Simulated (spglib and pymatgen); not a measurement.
# B$_{3}$Pd$_{16}$ in C2/c

Space group C2/c (No. 15); a = 16.241 Å, b = 8.110 Å, c = 9.026 Å, α = γ = 90.00°, β = 116.74°

| atom | site | symmetry | x | y | z |
|---|---|---|---|---|---|
| B | 4e | 2 | 0.0000 | 0.6248 | 0.2500 |
| B | 8f | 1 | 0.1837 | 0.1172 | 0.4993 |
| Pd | 4e | 2 | 0.0000 | 0.3701 | 0.2500 |
| Pd | 4e | 2 | 0.0000 | 0.1206 | 0.7500 |
| Pd | 8f | 1 | 0.0585 | 0.1249 | 0.5001 |
| Pd | 8f | 1 | 0.0640 | 0.3755 | 0.0068 |
| Pd | 8f | 1 | 0.1235 | 0.1243 | 0.2446 |
| Pd | 8f | 1 | 0.3730 | 0.1258 | 0.2502 |
| Pd | 8f | 1 | 0.3141 | 0.1219 | 0.5008 |
| Pd | 8f | 1 | 0.1871 | 0.1340 | 0.0002 |
| Pd | 8f | 1 | 0.2490 | 0.3759 | 0.2450 |

Task: Decompose the zone-centre vibrations into irreducible representations and say which are IR or Raman active.

Result: Point group 2/m, 38 atoms in the primitive cell, 114 modes. Γ = 27Ag + 30Bg + 27Au + 30Bu. Acoustic: Au + 2Bu. IR active: 26Au + 28Bu. Raman active: 27Ag + 30Bg. Silent: none. (Labels as in phonopy's character tables, standard setting.)

Coordinates from mp-1196893 of the Materials Project (computed, not measured). By spglib and pymatgen, symprec 0.01 Å.
